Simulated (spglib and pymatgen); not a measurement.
**SrEuS$_{2}$ in R-3m**

Space group R-3m, hexagonal axes (No. 166); a = b = 4.225 Å, c = 20.720 Å, α = β = 90.00°, γ = 120.00°

```tsv
atom	site	symmetry	x	y	z
Sr	3b	-3m	0.0000	0.0000	0.5000
Eu	3a	-3m	0.0000	0.0000	0.0000
S	6c	3m	0.0000	0.0000	0.2520
```

Describe the stacking of atomic layers parallel to (110) and the surface mesh of an ideal cut.

Surface mesh 7.318 Å × 7.325 Å, angle 109.5°, area 50.54 Å². The stacking repeats (up to a lateral shift) every 2.112 Å. Layers (atoms within 0.1 Å grouped), per mesh:

```json
[
 {"layer": "1", "height (Å)": "0.00", "atoms": "Sr Eu S2", "gap to next (Å)": "2.11"}
]
```

Coordinates from mp-1218296 of the Materials Project (computed, not measured). By spglib and pymatgen, symprec 0.01 Å.
